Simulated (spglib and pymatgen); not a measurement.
Hf(Al$_{2}$Fe)$_{4}$: one structure

Space group I4/mmm (No. 139); a = 8.569 Å, b = 8.569 Å, c = 4.990 Å, α = 90.00°, β = 90.00°, γ = 90.00°

```csv
atom,site,symmetry,x,y,z
Hf,2a,4/mmm,0.0000,0.0000,0.0000
Al,8i,m2m.,0.0000,0.3373,0.0000
Al,8j,m2m.,0.0000,0.2170,0.5000
Fe,8f,..2/m,0.2500,0.2500,0.2500
```

Question: Which lines does a powder of this crystal give with Mo Kα radiation (λ = 0.71073 Å)?

Answer: Simulated powder pattern, Mo Kα, λ = 0.71073 Å (kinematic, ideal powder, no thermal factors, no anomalous dispersion; the 30 strongest lines at most, above 1 %, up to 2θ = 45°):

```json
[
 {"2θ (°)": "6.72", "d (Å)": "6.059", "I/Imax (%)": "57", "hkl": "(110)"},
 {"2θ (°)": "9.45", "d (Å)": "4.312", "I/Imax (%)": "51", "hkl": "(101)"},
 {"2θ (°)": "13.43", "d (Å)": "3.039", "I/Imax (%)": "65", "hkl": "(211)"},
 {"2θ (°)": "13.47", "d (Å)": "3.030", "I/Imax (%)": "43", "hkl": "(220)"},
 {"2θ (°)": "15.07", "d (Å)": "2.710", "I/Imax (%)": "31", "hkl": "(310)"},
 {"2θ (°)": "16.48", "d (Å)": "2.479", "I/Imax (%)": "51", "hkl": "(301)"},
 {"2θ (°)": "17.72", "d (Å)": "2.307", "I/Imax (%)": "13", "hkl": "(112)"},
 {"2θ (°)": "18.97", "d (Å)": "2.156", "I/Imax (%)": "100", "hkl": "(202)"},
 {"2θ (°)": "19.07", "d (Å)": "2.146", "I/Imax (%)": "83", "hkl": "(321)"},
 {"2θ (°)": "19.10", "d (Å)": "2.142", "I/Imax (%)": "68", "hkl": "(400)"},
 {"2θ (°)": "20.27", "d (Å)": "2.020", "I/Imax (%)": "11", "hkl": "(330)"},
 {"2θ (°)": "21.27", "d (Å)": "1.926", "I/Imax (%)": "14", "hkl": "(222)"},
 {"2θ (°)": "22.33", "d (Å)": "1.835", "I/Imax (%)": "22", "hkl": "(312)"},
 {"2θ (°)": "25.33", "d (Å)": "1.621", "I/Imax (%)": "21", "hkl": "(431)+(501)"},
 {"2θ (°)": "26.17", "d (Å)": "1.570", "I/Imax (%)": "10", "hkl": "(332)"},
 {"2θ (°)": "26.94", "d (Å)": "1.526", "I/Imax (%)": "11", "hkl": "(213)"},
 {"2θ (°)": "27.05", "d (Å)": "1.520", "I/Imax (%)": "42", "hkl": "(422)"},
 {"2θ (°)": "27.14", "d (Å)": "1.515", "I/Imax (%)": "16", "hkl": "(440)"},
 {"2θ (°)": "28.63", "d (Å)": "1.437", "I/Imax (%)": "11", "hkl": "(303)"},
 {"2θ (°)": "29.54", "d (Å)": "1.394", "I/Imax (%)": "10", "hkl": "(512)"},
 {"2θ (°)": "30.23", "d (Å)": "1.363", "I/Imax (%)": "22", "hkl": "(323)"},
 {"2θ (°)": "30.39", "d (Å)": "1.356", "I/Imax (%)": "12", "hkl": "(611)"},
 {"2θ (°)": "30.41", "d (Å)": "1.355", "I/Imax (%)": "17", "hkl": "(620)"},
 {"2θ (°)": "32.60", "d (Å)": "1.266", "I/Imax (%)": "11", "hkl": "(532)"},
 {"2θ (°)": "33.10", "d (Å)": "1.248", "I/Imax (%)": "9.0", "hkl": "(004)"},
 {"2θ (°)": "33.32", "d (Å)": "1.239", "I/Imax (%)": "28", "hkl": "(602)"},
 {"2θ (°)": "33.38", "d (Å)": "1.237", "I/Imax (%)": "21", "hkl": "(631)"},
 {"2θ (°)": "38.49", "d (Å)": "1.078", "I/Imax (%)": "15", "hkl": "(404)"},
 {"2θ (°)": "38.69", "d (Å)": "1.073", "I/Imax (%)": "22", "hkl": "(642)"},
 {"2θ (°)": "41.07", "d (Å)": "1.013", "I/Imax (%)": "10", "hkl": "(633)"}
]
```

Coordinates from mp-1104561 of the Materials Project (computed, not measured). By spglib and pymatgen, symprec 0.01 Å.
